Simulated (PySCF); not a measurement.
Gas-phase reaction: 2 Al(CH3)2Cl + 2 CHCl ⇌ 2 AlHCl2 + 3 C2H4

Method: PySCF energies plus ideal-gas RRHO corrections (1 bar). † marks an energy on the PBE0/def2-TZVP geometry and frequencies. CCSD(T) freezes the core. All species are closed-shell singlets. Methyl groups turn as free rotors in Al(CH3)2Cl. Al(CH3)2Cl, AlHCl2: computed as isolated molecules; such fragments, hydroxides, amides, oligomers or adducts are transient or little studied in the gas. CCSD(T) isn't extrapolated to the basis-set limit; its ΔH°(298 K) is -746.1 kJ in def2-SVP and -687.8 kJ in def2-TZVPP. The harmonic model lacks anharmonicity and excited electronic states, which grow with temperature; levels with a mode under 35 cm⁻¹ are left out. Warning, large T1 diagnostic: CHCl (CCSD(T)/def2-SVP†).

ΔH° and ΔS° at 298 K: BLYP/def2-TZVP† -698 kJ, 74 J/K; CCSD(T)/def2-SVP† -746 kJ, 74 J/K; HF/def2-TZVP† -730 kJ, 74 J/K.

Problem. With the heat capacities included, give log10 K (1 bar) at 500, 600, 800, 1400, 1800 K from BLYP/def2-TZVP†, CCSD(T)/def2-SVP†, HF/def2-TZVP†.

Solution. 
```
T (K)  BLYP/def2-TZVP†  CCSD(T)/def2-SVP†  HF/def2-TZVP†
-----  ---------------  -----------------  -------------
500               76.6               81.7           80.0
600               64.4               68.6           67.2
800               49.1               52.3           51.2
1400              29.4               31.2           30.6
1800              23.5               24.9           24.4
```
